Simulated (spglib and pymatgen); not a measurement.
Space group Pnma (No. 62); a = 11.9055 Å, b = 6.8932 Å, c = 5.3925 Å, α = β = γ = 90.00°

```
atom  site  symmetry       x       y       z
----  ----  --------  ------  ------  ------
Ca      4a        -1  0.0000  0.0000  0.0000
La      4c       .m.  0.2794  0.2500  0.0071
Ga      4c       .m.  0.0900  0.2500  0.5669
O       8d         1  0.1626  0.0408  0.7294
O       4c       .m.  0.0506  0.7500  0.2768
O       4c       .m.  0.0920  0.2500  0.2254
```

**Question.** Decompose the zone-centre vibrations into irreducible representations and say which are IR or Raman active.

**Answer.** Point group mmm, 28 atoms in the primitive cell, 84 modes. Γ = 11Ag + 7B1g + 11B2g + 7B3g + 10Au + 14B1u + 10B2u + 14B3u. Acoustic: B1u + B2u + B3u. IR active: 13B1u + 9B2u + 13B3u. Raman active: 11Ag + 7B1g + 11B2g + 7B3g. Silent: 10Au. (Labels as in phonopy's character tables, standard setting.)

Structure: Materials Project mp-559969, relaxed with DFT. (spglib and pymatgen; tolerance 0.01 Å.)
